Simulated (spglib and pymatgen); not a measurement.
```cif
data_CsGa5Hg4Se12
_chemical_formula_sum 'Cs1 Ga5 Hg4 Se12'
_space_group_name_H-M_alt 'P1'
_space_group_IT_number 1
_space_group_name_Hall 'P 1'
_cell_length_a 9.14027
_cell_length_b 9.15512
_cell_length_c 9.20717
_cell_angle_alpha 107.143
_cell_angle_beta 108.075
_cell_angle_gamma 107.414
loop_
_atom_site_label
_atom_site_type_symbol
_atom_site_symmetry_multiplicity
_atom_site_Wyckoff_symbol
_atom_site_fract_x
_atom_site_fract_y
_atom_site_fract_z
_atom_site_occupancy
Cs1 Cs 1 a 0.99750 0.99660 0.99600 1
Ga1 Ga 1 a 0.48360 0.33420 0.94150 1
Ga2 Ga 1 a 0.93800 0.48760 0.34000 1
Ga3 Ga 1 a 0.32940 0.93420 0.48090 1
Ga4 Ga 1 a 0.01730 0.18650 0.55590 1
Ga5 Ga 1 a 0.56140 0.02660 0.18810 1
Hg1 Hg 1 a 0.63050 0.70820 0.39660 1
Hg2 Hg 1 a 0.40000 0.63540 0.71390 1
Hg3 Hg 1 a 0.70940 0.39510 0.63030 1
Hg4 Hg 1 a 0.19030 0.56420 0.02020 1
Se1 Se 1 a 0.78630 0.93970 0.29320 1
Se2 Se 1 a 0.30810 0.81160 0.93490 1
Se3 Se 1 a 0.92440 0.27190 0.76890 1
Se4 Se 1 a 0.06660 0.69800 0.24460 1
Se5 Se 1 a 0.23310 0.08280 0.68600 1
Se6 Se 1 a 0.69620 0.23440 0.08270 1
Se7 Se 1 a 0.37720 0.41620 0.14670 1
Se8 Se 1 a 0.13850 0.36730 0.43340 1
Se9 Se 1 a 0.42710 0.13370 0.36230 1
Se10 Se 1 a 0.88360 0.63870 0.56390 1
Se11 Se 1 a 0.55740 0.87930 0.63490 1
Se12 Se 1 a 0.63880 0.55260 0.87960 1
```

### Question
With the formal charges Cs +1, Ga +3, Hg +2, Se -2, give the electrostatic site potentials and the Ewald energy per formula unit.

### Answer
Ewald energy -472.12 eV per CsGa5Hg4Se12 (-45553 kJ/mol). Potentials: Cs (1a) -11.47 V, Ga (1a at 0.484, 0.334, 0.941) -24.64 V, Ga (1a at 0.938, 0.488, 0.340) -24.30 V, Ga (1a at 0.329, 0.934, 0.481) -24.63 V, Ga (1a at 0.017, 0.186, 0.556) -23.85 V, Ga (1a at 0.561, 0.027, 0.188) -23.82 V, Hg (1a at 0.630, 0.708, 0.397) -16.02 V, Hg (1a at 0.400, 0.635, 0.714) -16.16 V, Hg (1a at 0.709, 0.395, 0.630) -16.08 V, Hg (1a at 0.190, 0.564, 0.020) -16.09 V, Se (1a at 0.786, 0.940, 0.293) 19.22 V, Se (1a at 0.308, 0.812, 0.935) 17.35 V, Se (1a at 0.924, 0.272, 0.769) 17.57 V, Se (1a at 0.067, 0.698, 0.245) 18.01 V, Se (1a at 0.233, 0.083, 0.686) 19.17 V, Se (1a at 0.696, 0.234, 0.083) 19.31 V, Se (1a at 0.377, 0.416, 0.147) 17.98 V, Se (1a at 0.138, 0.367, 0.433) 19.80 V, Se (1a at 0.427, 0.134, 0.362) 19.53 V, Se (1a at 0.884, 0.639, 0.564) 17.56 V, Se (1a at 0.557, 0.879, 0.635) 17.34 V, Se (1a at 0.639, 0.553, 0.880) 17.31 V (zero of potential: the cell average). This is the point-charge term alone, without repulsion, polarisation or covalency.

Coordinates from mp-1225982 of the Materials Project (computed, not measured). Analysis: spglib and pymatgen, 0.01 Å.
